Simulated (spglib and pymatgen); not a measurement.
Simulated powder pattern, Co Kα, λ = 1.79026 Å (kinematic, ideal powder, no thermal factors, no anomalous dispersion; the 14 strongest lines at most, above 1 %, up to 2θ = 90°):

```json
[
 {"2θ (°)": "24.69", "I/Imax (%)": "55"},
 {"2θ (°)": "28.31", "I/Imax (%)": "38"},
 {"2θ (°)": "31.74", "I/Imax (%)": "74"},
 {"2θ (°)": "37.91", "I/Imax (%)": "58"},
 {"2θ (°)": "40.62", "I/Imax (%)": "100"},
 {"2θ (°)": "47.98", "I/Imax (%)": "16"},
 {"2θ (°)": "50.62", "I/Imax (%)": "16"},
 {"2θ (°)": "52.45", "I/Imax (%)": "17"},
 {"2θ (°)": "59.01", "I/Imax (%)": "15"},
 {"2θ (°)": "60.56", "I/Imax (%)": "29"},
 {"2θ (°)": "60.99", "I/Imax (%)": "25"},
 {"2θ (°)": "66.41", "I/Imax (%)": "33"},
 {"2θ (°)": "68.27", "I/Imax (%)": "14"},
 {"2θ (°)": "82.76", "I/Imax (%)": "25"}
]
```

**Question.** To which candidate does the pattern belong?
(A) LaB4, P4/mbm (No. 127), a = b = 7.3197 Å, c = 4.1876 Å, α = β = γ = 90.00°
(B) LaF3, P-3c1 (No. 165), a = b = 7.1672 Å, c = 7.3318 Å, α = β = 90.00°, γ = 120.00°
(C) MgB4, Pnma (No. 62), a = 5.4695 Å, b = 4.3781 Å, c = 7.4130 Å, α = β = γ = 90.00°
(D) CrB2, P6/mmm (No. 191), a = b = 2.9593 Å, c = 3.0319 Å, α = β = 90.00°, γ = 120.00°

**Answer.** A, LaB4, P4/mbm (No. 127), a = b = 7.3197 Å, c = 4.1876 Å, α = β = γ = 90.00°

Other candidates: CrB2, DFT-relaxed, Materials Project mp-374; MgB4, DFT-relaxed, Materials Project mp-365; LaF3, DFT-relaxed, Materials Project mp-905.

The structure is the DFT-relaxed one (GGA, GGA+U or r2SCAN) of Materials Project entry mp-7283. Worked out with spglib and pymatgen to 0.01 Å.
